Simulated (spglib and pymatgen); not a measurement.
This cell was written in a non-standard basis with a shifted origin.

```cif
data_Ge4Na12S14
_chemical_formula_sum 'Ge4 Na12 S14'
_space_group_name_H-M_alt 'P 1'
_space_group_IT_number 1
_cell_length_a 15.03190
_cell_length_b 18.29666
_cell_length_c 6.91015
_cell_angle_alpha 124.752
_cell_angle_beta 99.791
_cell_angle_gamma 34.758
loop_
_space_group_symop_operation_xyz
  'x, y, z'
loop_
_atom_site_label
_atom_site_type_symbol
_atom_site_fract_x
_atom_site_fract_y
_atom_site_fract_z
_atom_site_occupancy
Ge1 Ge 0.48527 0.71479 0.04585 1
Ge2 Ge 0.57707 0.40059 0.41745 1
Ge3 Ge 0.14847 0.55159 0.04585 1
Ge4 Ge 0.24027 0.23739 0.41745 1
Na1 Na 0.36277 0.97609 0.73165 1
Na2 Na 0.95207 0.52429 0.27165 1
Na3 Na 0.71707 0.98429 0.19165 1
Na4 Na 0.05057 0.21429 0.49965 1
Na5 Na 0.25897 0.50589 0.49965 1
Na6 Na 0.77347 0.42789 0.19165 1
Na7 Na 0.67497 0.73789 0.96365 1
Na8 Na 0.86277 0.97609 0.73165 1
Na9 Na 0.19087 0.89799 0.73165 1
Na10 Na 0.00847 0.96789 0.27165 1
Na11 Na 0.53467 0.05419 0.73165 1
Na12 Na 0.46657 0.44629 0.96365 1
S1 S 0.44737 0.78649 0.83605 1
S2 S 0.07437 0.51449 0.73165 1
S3 S 0.02357 0.34239 0.33785 1
S4 S 0.19017 0.96959 0.46885 1
S5 S 0.65117 0.43769 0.73165 1
S6 S 0.27817 0.16569 0.62725 1
S7 S 0.70197 0.60979 0.12545 1
S8 S 0.46377 0.27009 0.83605 1
S9 S 0.78557 0.23239 0.99445 1
S10 S 0.53537 0.98259 0.99445 1
S11 S 0.26177 0.68209 0.62725 1
S12 S 0.93997 0.71979 0.46885 1
S13 S 0.07557 0.73619 0.12545 1
S14 S 0.64997 0.21599 0.33785 1
```

**Question.** Determine the space group and list the independent atoms.

**Answer.** Monoclinic, point group 2/m, Pearson symbol mS60; the primitive cell holds 30 atoms. Sites, in one of the equivalent choices of origin:

Space group C2/c (No. 15); a = 9.0659 Å, b = 10.4312 Å, c = 15.0319 Å, α = 90.00°, β = 105.03°, γ = 90.00°

```
atom  site  symmetry       x       y       z
----  ----  --------  ------  ------  ------
Na      8f         1  0.1160  0.1458  0.5740
Na      8f         1  0.2700  0.2218  0.1375
Na      4e         2  0.0000  0.4219  0.2500
Na      4b        -1  0.0000  0.5000  0.0000
Ge      8f         1  0.1571  0.0816  0.3612
S       8f         1  0.0522  0.2582  0.3950
S       8f         1  0.3031  0.4368  0.0271
S       8f         1  0.3686  0.1249  0.3209
S       4e         2  0.0000  0.0384  0.7500
```

The structure is the DFT-relaxed one (GGA, GGA+U or r2SCAN) of Materials Project entry mp-27752. By spglib and pymatgen, symprec 0.01 Å.
